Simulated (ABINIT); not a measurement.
ABINIT run on Rh (Fm-3m, 1 atom in the cell): self-consistent single point

Method of the run: PBE, norm-conserving pseudopotentials (PseudoDojo nc-sr-05 PBE standard) (plane waves; ABINIT).

This input was run:

```
# Rh, PseudoDojo nc-sr-05 PBE standard
pp_dirpath "./"
pseudos "Rh.upf"
acell 4.9697289372 4.9697289372 4.9697289372
rprim
        -0.0000000000    0.7071067812    0.7071067812
         0.7071067812   -0.0000000000    0.7071067812
         0.7071067812    0.7071067812   -0.0000000000
natom 1
ntypat 1
znucl 45
typat 1
xred    0.0000000000    0.0000000000    0.0000000000
ecut 1197 eV
occopt 7
tsmear 0.2 eV
nband 14
kptopt 1
ngkpt 12 12 12
nshiftk 1
shiftk 0 0 0
nstep 80
tolvrs 1.0e-11
prtwf 0
prtden 0
```

Output (repeated stretches shortened):

```
 Symmetries : space group Fm -3 m (#225); Bravais cF (face-center cubic)

 -outvars: echo values of preprocessed input variables --------
            acell      4.9697289372E+00  4.9697289372E+00  4.9697289372E+00 Bohr
             ecut      4.39889425E+01 Hartree
              ixc     -101130
         kptrlatt       12    0    0      0   12    0      0    0   12
          kptrlen      5.96367472E+01
            natom           1
            nband          14
            ngfft          30      30      30
             nkpt          72
            nstep          80
             nsym          48
           ntypat           1
           occopt           7
            rprim     -0.0000000000E+00  7.0710678120E-01  7.0710678120E-01
                       7.0710678120E-01 -0.0000000000E+00  7.0710678120E-01
                       7.0710678120E-01  7.0710678120E-01 -0.0000000000E+00
          spgroup         225
           tolvrs      1.00000000E-11
           tsmear      7.34986508E-03 Hartree
            typat      1
            znucl       45.00000

== DATASET  1 ==================================================================

 Real(R)+Recip(G) space primitive vectors, cartesian coordinates (Bohr,Bohr^-1):
 R(1)=  0.0000000  3.5141290  3.5141290  G(1)= -0.1422828  0.1422828  0.1422828
 R(2)=  3.5141290  0.0000000  3.5141290  G(2)=  0.1422828 -0.1422828  0.1422828
 R(3)=  3.5141290  3.5141290  0.0000000  G(3)=  0.1422828  0.1422828 -0.1422828
 Unit cell volume ucvol=  8.6792682E+01 bohr^3
 Angles (23,13,12)=  6.00000000E+01  6.00000000E+01  6.00000000E+01 degrees

 getcut: wavevector=  0.0000  0.0000  0.0000  ngfft=  30  30  30
         ecut(hartree)=     43.989   => boxcut(ratio)=   2.02411

12 -101130 2 -1 1568                          pspcod,pspxc,lmax,lloc,mmax
     nproj     2     2     2

   3.63592509E+02                                ecore*ucvol(ha*bohr**3)

_setup2: Arith. and geom. avg. npw (full set) are    1209.494    1209.472

--- !BeginCycle
solver: {iscf: 7, nstep: 80, nline: 4, wfoptalg: 0, }
tolerances: {tolvrs: 1.00E-11, }
...

     iter   Etot(hartree)      deltaE(h)  residm     vres2
 ETOT  1  -117.22401919926    -1.172E+02 3.307E-01 1.028E+02
 ETOT  2  -117.26159671182    -3.758E-02 3.782E-02 9.280E+01
 ETOT  3  -117.28601985845    -2.442E-02 3.925E-03 1.067E-02
 ETOT  4  -117.28602471129    -4.853E-06 1.623E-03 4.546E-04
 ETOT  5  -117.28602480374    -9.245E-08 7.923E-04 1.433E-06
 ETOT  6  -117.28602480385    -1.100E-10 8.373E-04 2.042E-08
 ETOT  7  -117.28602480385    -1.990E-12 1.560E-04 6.200E-11
 ETOT  8  -117.28602480385    -1.492E-12 9.580E-04 1.692E-13

 At SCF step    8       vres2   =  1.69E-13 < tolvrs=  1.00E-11 =>converged.

 Cartesian components of stress tensor (hartree/bohr^3)
  sigma(1 1)= -9.79631117E-04  sigma(3 2)=  0.00000000E+00
  sigma(2 2)= -9.79631117E-04  sigma(3 1)=  0.00000000E+00
  sigma(3 3)= -9.79631117E-04  sigma(2 1)=  0.00000000E+00

 ----iterations are completed or convergence reached----

 reduced coordinates (array xred) for    1 atoms
       0.000000000000      0.000000000000      0.000000000000
 cartesian forces (eV/Angstrom) at end:
    1     -0.00000000000000    -0.00000000000000    -0.00000000000000
 frms,max,avg= 0.0000000E+00 0.0000000E+00   0.000E+00  0.000E+00  0.000E+00 e/A
 length scales=  4.969728937200  4.969728937200  4.969728937200 bohr
              =  2.629867286436  2.629867286436  2.629867286436 angstroms
 Fermi (or HOMO) energy (hartree) =   0.65994   Average Vxc (hartree)=  -0.54474
 Eigenvalues (hartree) for nkpt=  72  k points:
 kpt#   1, nband= 14, wtk=  0.00058, kpt=  0.0000  0.0000  0.0000 (reduced coord)
  -2.24823   -1.04902   -1.04902   -1.04902    0.34932    0.53429    0.53429    0.53429
   0.61950    0.61950    1.25259    1.46556    1.46556    1.46556
      occupation numbers for kpt#   1
   2.00000    2.00000    2.00000    2.00000    2.00000    2.00000    2.00000    2.00000
   2.00000    2.00000    0.00000    0.00000    0.00000    0.00000
 prteigrs : prtvol=0 or 1, do not print more k-points.

--- !EnergyTerms
comment             : Components of total free energy in Hartree
kinetic             :  3.88721519234550E+01
hartree             :  1.79176006261214E+01
xc                  : -1.89616270450116E+01
Ewald energy        : -9.42641211570587E+01
psp_core            :  4.18920698888413E+00
local_psp           : -7.22082995378390E+01
non_local_psp       :  7.16974922161940E+00
internal            : -1.17285338979829E+02
'-kT*entropy'       : -6.85824022898930E-04
total_energy        : -1.17286024803852E+02
total_energy_eV     : -3.19151504235110E+03
band_energy         : -6.07592843077182E+00
...

-Cartesian components of stress tensor (GPa)         [Pressure=  2.8822E+01 GPa]
- sigma(1 1)= -2.88217377E+01  sigma(3 2)=  0.00000000E+00
- sigma(2 2)= -2.88217377E+01  sigma(3 1)=  0.00000000E+00
- sigma(3 3)= -2.88217377E+01  sigma(2 1)=  0.00000000E+00

 Calculation completed.
```

The run converged in 8 iterations.

The starting cell comes from a database of computed structures (which also holds hypothetical and non-ambient phases and stackings), without a prior relaxation at this level. Its lattice was rescaled by a random factor within 2.5 % of one. Spin polarisation is off. With a pressure of about 29 GPa the cell is away from its equilibrium volume at this level.

Cost on one core of a shared machine: roughly 50 s.
